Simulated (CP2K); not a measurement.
Two runs for the O K edge of nitrosoacetonitrile. Run A: CP2K XAS_TDP, all-electron GAPW, PBEh(45%), aug-cc-pVDZ, TDA, no relativity. Run B differs in one setting.

First lines with a strength over 0.0015. A:

| atom | energy (eV) | states | strength, one atom |
| --- | --- | --- | --- |
| O5 (bonded to N) | 525.96 | 1 | 0.0557 |
|  | 533.67 | 1 | 0.0063 |
|  | 534.26 | 1 | 0.0025 |
|  | 534.88 | 1 | 0.0029 |
|  | 535.44 | 1 | 0.0015 |

B:

| atom | energy (eV) | states | strength, one atom |
| --- | --- | --- | --- |
| O5 (bonded to N) | 531.38 | 1 | 0.0551 |
|  | 539.09 | 1 | 0.0062 |
|  | 539.68 | 1 | 0.0025 |
|  | 540.30 | 1 | 0.0028 |
|  | 540.87 | 1 | 0.0015 |

**Question.** Which was it: scalar relativity switched on, the functional, the basis, GW2X switched on?

GW2X switched on. GW2X shifts an atom's lines together and keeps their spacings. Against PBEh(45%) in aug-cc-pVDZ, the leading line moves by +5.42 eV, to 531.38 eV.

Measured cost of this study's runs, whether or not they are used above (CP2K, core-level spectrum, PBEh(45%), all-electron, C2H2N2O, 7 atoms, basis aug-cc-pVDZ): 2 runs, 15 to 69 s each, on 2 threads of Arm Neoverse V1, shared host.

[Hosts, paths, dates, database ids (printed as entryN), source tags and the programs' standing remarks are cut or masked in the printed files.]
